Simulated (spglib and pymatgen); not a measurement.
```cif
data_F4Fe4O16S4
_chemical_formula_sum 'Fe4 S4 O16 F4'
_space_group_name_H-M_alt 'C2/c'
_space_group_IT_number 15
_space_group_name_Hall '-C 2yc'
_cell_length_a 7.39301
_cell_length_b 7.24038
_cell_length_c 7.43338
_cell_angle_alpha 90.000
_cell_angle_beta 119.474
_cell_angle_gamma 90.000
loop_
_atom_site_label
_atom_site_type_symbol
_atom_site_symmetry_multiplicity
_atom_site_Wyckoff_symbol
_atom_site_fract_x
_atom_site_fract_y
_atom_site_fract_z
_atom_site_occupancy
Fe1 Fe 4 d 0.25000 0.25000 0.50000 1
S1 S 4 e 0.00000 0.12980 0.75000 1
O1 O 8 f 0.33790 0.48615 0.08340 1
O2 O 8 f 0.40350 0.24760 0.33840 1
F1 F 4 e 0.00000 0.33190 0.25000 1
```

Task: Do the factor-group analysis of the Γ-point phonons.

Result: Point group 2/m, 14 atoms in the primitive cell, 42 modes. Γ = 8Ag + 10Bg + 11Au + 13Bu. Acoustic: Au + 2Bu. IR active: 10Au + 11Bu. Raman active: 8Ag + 10Bg. Silent: none. (Labels as in phonopy's character tables, standard setting.)

The structure is the DFT-relaxed one (GGA, GGA+U or r2SCAN) of Materials Project entry mp-1103970. Worked out with spglib and pymatgen to 0.01 Å.
